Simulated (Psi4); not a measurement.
Psi4 input (wB97X-D/6-31G*):

```
memory 1500 MB

molecule {
1 2
Al   -0.00000000   -0.00000000   -0.68151076
F     0.00000000    0.00000000    0.98440443
symmetry c1
no_reorient
no_com
}

set {
  basis 6-31G*
  reference uks
  scf_type pk
  dft_radial_points 99
  dft_spherical_points 590
  e_convergence 1e-8
  d_convergence 1e-7
  maxiter 150
}

e = energy('wb97x-d')
print_out(f'\nFINAL {e:.10f} DIPOLE {variable("CURRENT DIPOLE")[0]:.6f} {variable("CURRENT DIPOLE")[1]:.6f} {variable("CURRENT DIPOLE")[2]:.6f}\n')
```

Task: What final total energy does it give?

Result: -341.92403 Eh.
